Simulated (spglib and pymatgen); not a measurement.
K$_{2}$CoSe$_{2}$: a form to analyse

Space group Ibam (No. 72); a = 7.0374 Å, b = 13.2752 Å, c = 6.2348 Å, α = β = γ = 90.00°

```
atom  site  symmetry       x       y       z
----  ----  --------  ------  ------  ------
K       8j       ..m  0.3274  0.1442  0.0000
Co      4a       222  0.0000  0.0000  0.2500
Se      8j       ..m  0.3157  0.3985  0.0000
```

Question: Which lines does a powder of this crystal give with Cu Kα1 radiation (λ = 1.54056 Å)?

Answer: Simulated powder pattern, Cu Kα1, λ = 1.54056 Å (kinematic, ideal powder, no thermal factors, no anomalous dispersion; the 30 strongest lines at most, above 1 %, up to 2θ = 90°):

```json
[
 {"2θ (°)": "13.33", "I/Imax (%)": "57", "hkl": "(020)"},
 {"2θ (°)": "14.23", "I/Imax (%)": "100", "hkl": "(110)"},
 {"2θ (°)": "23.28", "I/Imax (%)": "36", "hkl": "(121)"},
 {"2θ (°)": "23.73", "I/Imax (%)": "22", "hkl": "(130)"},
 {"2θ (°)": "25.29", "I/Imax (%)": "14", "hkl": "(200)"},
 {"2θ (°)": "26.84", "I/Imax (%)": "28", "hkl": "(040)"},
 {"2θ (°)": "28.61", "I/Imax (%)": "37", "hkl": "(002)"},
 {"2θ (°)": "29.90", "I/Imax (%)": "63", "hkl": "(211)"},
 {"2θ (°)": "33.09", "I/Imax (%)": "41", "hkl": "(141)"},
 {"2θ (°)": "35.61", "I/Imax (%)": "49", "hkl": "(231)"},
 {"2θ (°)": "37.21", "I/Imax (%)": "42", "hkl": "(240)"},
 {"2θ (°)": "38.55", "I/Imax (%)": "48", "hkl": "(202)"},
 {"2θ (°)": "39.63", "I/Imax (%)": "67", "hkl": "(042)"},
 {"2θ (°)": "40.96", "I/Imax (%)": "12", "hkl": "(222)"},
 {"2θ (°)": "46.72", "I/Imax (%)": "17", "hkl": "(152)"},
 {"2θ (°)": "47.60", "I/Imax (%)": "11", "hkl": "(123)+(242)"},
 {"2θ (°)": "49.04", "I/Imax (%)": "19", "hkl": "(312)"},
 {"2θ (°)": "51.49", "I/Imax (%)": "12", "hkl": "(213)"},
 {"2θ (°)": "51.97", "I/Imax (%)": "17", "hkl": "(350)"},
 {"2θ (°)": "53.59", "I/Imax (%)": "9.8", "hkl": "(143)"},
 {"2θ (°)": "54.59", "I/Imax (%)": "16", "hkl": "(411)"},
 {"2θ (°)": "55.33", "I/Imax (%)": "13", "hkl": "(233)"},
 {"2θ (°)": "58.30", "I/Imax (%)": "19", "hkl": "(431)"},
 {"2θ (°)": "59.03", "I/Imax (%)": "21", "hkl": "(181)"},
 {"2θ (°)": "59.23", "I/Imax (%)": "12", "hkl": "(004)"},
 {"2θ (°)": "72.06", "I/Imax (%)": "11", "hkl": "(244)"},
 {"2θ (°)": "73.66", "I/Imax (%)": "9.4", "hkl": "(433)"},
 {"2θ (°)": "74.31", "I/Imax (%)": "10", "hkl": "(183)"},
 {"2θ (°)": "82.67", "I/Imax (%)": "8.4", "hkl": "(354)"},
 {"2θ (°)": "83.29", "I/Imax (%)": "9.3", "hkl": "(392)"}
]
```

Structure: Materials Project mp-8768, relaxed with DFT. (spglib and pymatgen; tolerance 0.01 Å.)
